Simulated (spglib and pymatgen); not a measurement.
Simulated powder pattern, Cu Kα1, λ = 1.54056 Å (kinematic, ideal powder, no thermal factors, no anomalous dispersion; the 14 strongest lines at most, above 1 %, up to 2θ = 90°):

```json
[
 {"2θ (°)": "24.15", "I/Imax (%)": "45"},
 {"2θ (°)": "33.80", "I/Imax (%)": "18"},
 {"2θ (°)": "34.11", "I/Imax (%)": "59"},
 {"2θ (°)": "36.51", "I/Imax (%)": "100"},
 {"2θ (°)": "46.21", "I/Imax (%)": "36"},
 {"2θ (°)": "48.78", "I/Imax (%)": "24"},
 {"2θ (°)": "52.80", "I/Imax (%)": "12"},
 {"2θ (°)": "58.46", "I/Imax (%)": "14"},
 {"2θ (°)": "58.67", "I/Imax (%)": "24"},
 {"2θ (°)": "62.24", "I/Imax (%)": "17"},
 {"2θ (°)": "67.41", "I/Imax (%)": "11"},
 {"2θ (°)": "69.45", "I/Imax (%)": "16"},
 {"2θ (°)": "79.17", "I/Imax (%)": "19"},
 {"2θ (°)": "89.08", "I/Imax (%)": "10"}
]
```

Question: Pick the candidate that matches the pattern.
A. SmSi3Ir, I4mm (No. 107), a = b = 4.2188 Å, c = 9.8026 Å, α = β = γ = 90.00°
B. Sm(MnSi)2, I4/mmm (No. 139), a = b = 3.9262 Å, c = 10.5991 Å, α = β = γ = 90.00°
C. Sm2MnGa6, Fm-3m (No. 225), a = b = c = 8.8073 Å, α = β = γ = 90.00°
D. SmMnSi, P4/nmm, origin choice 1 (No. 129), a = b = 3.9720 Å, c = 7.3329 Å, α = β = γ = 90.00°

Answer: B, Sm(MnSi)2, I4/mmm (No. 139), a = b = 3.9262 Å, c = 10.5991 Å, α = β = γ = 90.00°

Other candidates: SmMnSi, DFT-relaxed, Materials Project mp-1019102; Sm2MnGa6, DFT-relaxed, Materials Project mp-1079654; SmSi3Ir, DFT-relaxed, Materials Project mp-1068639.

Structure: Materials Project mp-13473, relaxed with DFT. Worked out with spglib and pymatgen to 0.01 Å.
